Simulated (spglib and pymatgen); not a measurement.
Space group Pnma (No. 62); a = 5.5200 Å, b = 7.7747 Å, c = 5.4539 Å, α = 90.00°, β = 90.00°, γ = 90.00°

```
atom  site  symmetry       x       y       z
----  ----  --------  ------  ------  ------
Na      4c       .m.  0.0248  0.2500  0.0049
Ta      4b        -1  0.0000  0.0000  0.5000
O       8d         1  0.2892  0.0361  0.2903
O       4c       .m.  0.0147  0.7500  0.4294
```

Question: Decompose the zone-centre vibrations into irreducible representations and say which are IR or Raman active.

Answer: Point group mmm, 20 atoms in the primitive cell, 60 modes. Γ = 7Ag + 5B1g + 7B2g + 5B3g + 8Au + 10B1u + 8B2u + 10B3u. Acoustic: B1u + B2u + B3u. IR active: 9B1u + 7B2u + 9B3u. Raman active: 7Ag + 5B1g + 7B2g + 5B3g. Silent: 8Au. (Labels as in phonopy's character tables, standard setting.)

Coordinates from mp-3858 of the Materials Project (computed, not measured). Analysis: spglib and pymatgen, 0.01 Å.
